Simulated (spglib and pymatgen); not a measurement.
## WCl4 in C2/m

Space group C2/m (No. 12); a = 12.1859 Å, b = 6.4670 Å, c = 8.2887 Å, α = γ = 90.00°, β = 130.82°

```json
[
 {"atom": "W", "site": "4g", "symmetry": "2", "x": "0.0000", "y": "0.2035", "z": "0.0000"},
 {"atom": "Cl", "site": "4i", "symmetry": "m", "x": "0.1767", "y": "0.5000", "z": "0.1528"},
 {"atom": "Cl", "site": "4i", "symmetry": "m", "x": "0.2120", "y": "0.0000", "z": "0.1833"},
 {"atom": "Cl", "site": "8j", "symmetry": "1", "x": "0.0216", "y": "0.2383", "z": "0.2950"}
]
```

Task: How many optical modes are there at Γ, of which symmetry, and which show in IR and Raman spectra?

Result: Point group 2/m, 10 atoms in the primitive cell, 30 modes. Γ = 8Ag + 7Bg + 6Au + 9Bu. Acoustic: Au + 2Bu. IR active: 5Au + 7Bu. Raman active: 8Ag + 7Bg. Silent: none. (Labels as in phonopy's character tables, standard setting.)

Coordinates from mp-980949 of the Materials Project (computed, not measured). Analysis: spglib and pymatgen, 0.01 Å.
